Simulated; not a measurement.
A model phase of ZrS2 is hexagonal.

Simulated powder pattern, Cu Kα, λ = 1.54184 Å (kinematic, ideal powder, no thermal factors, no anomalous dispersion; the 18 strongest lines at most, above 1 %, up to 2θ = 90°):

```tsv
2θ (°)	I/Imax (%)
12.44	100
28.83	23
29.52	8.2
31.51	16
34.59	52
43.17	42
51.09	17
51.36	4.5
52.80	14
53.95	6.4
59.73	2.6
59.97	4.2
63.17	8.5
65.37	2.5
69.06	9.8
75.38	8.6
85.45	7.5
87.64	6.3
```

Q: Assign Miller indices and find the cell.

A: Centring P, a = b = 3.575 Å, c = 14.231 Å, α = β = 90.00°, γ = 120.00°. Lines: 12.44° (0002), 28.83° (1 0 -1 0), 29.52° (1 0 -1 1), 31.51° (1 0 -1 2), 34.59° (1 0 -1 3), 43.17° (1 0 -1 5), 51.09° (1 1 -2 0), 51.36° (0008), 52.80° (1 1 -2 2), 53.95° (1 0 -1 7), 59.73° (2 0 -2 0), 59.97° (1 0 -1 8), 63.17° (2 0 -2 3), 65.37° (1 1 -2 6), 69.06° (2 0 -2 5), 75.38° (1 1 -2 8), 85.45° (2 1 -3 3), 87.64° (1 1 -2 10). The structure behind the pattern has space group P6₃/mmc (No. 194); the lines alone need not fix it.

Cell and atoms are relaxed ones (PBE, not spin-polarised, no dispersion term). The cell is a decorated prototype, which may or may not be a known phase. By spglib and pymatgen, symprec 0.01 Å.
